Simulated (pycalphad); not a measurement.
## Freezing of Mg-Al-Cu alloys with rising Al

CALPHAD calculation (pycalphad, COST 507 light-alloy database (1999)), 1 atm. The data set is of 1999 and partly superseded. Amounts are mole fractions of atoms.

Scheil-Gulliver runs (no diffusion in the solid, steps of 2 K) beside full equilibrium.

```
alloy                     liquidus (°C)  Scheil, half solid (°C)  Scheil, 80 % solid (°C)  Scheil, invariant end (°C)  liquid left at that end  equilibrium solidus (°C)
------------------------  -------------  -----------------------  -----------------------  --------------------------  -----------------------  ------------------------
Mg-1.88Al-3.66Cu (at.%)             610                      573                      521                         481                     0.06                       502
Mg-7.52Al-3.66Cu (at.%)             583                      530                      495                         425                     0.04                       495
Mg-11.28Al-3.66Cu (at.%)            563                      495                      456                         425                     0.10                       457
Mg-15.04Al-3.66Cu (at.%)              …                        …                        …                         425                        …                         …
```

Problem. Some entries are withheld; supply them.

Solution. 
- Mg-15.04Al-3.66Cu (at.%), liquidus (°C): 541
- Mg-15.04Al-3.66Cu (at.%), Scheil, half solid (°C): 473
- Mg-15.04Al-3.66Cu (at.%), Scheil, 80 % solid (°C): 430
- Mg-15.04Al-3.66Cu (at.%), liquid left at that end: 0.19
- Mg-15.04Al-3.66Cu (at.%), equilibrium solidus (°C): 451
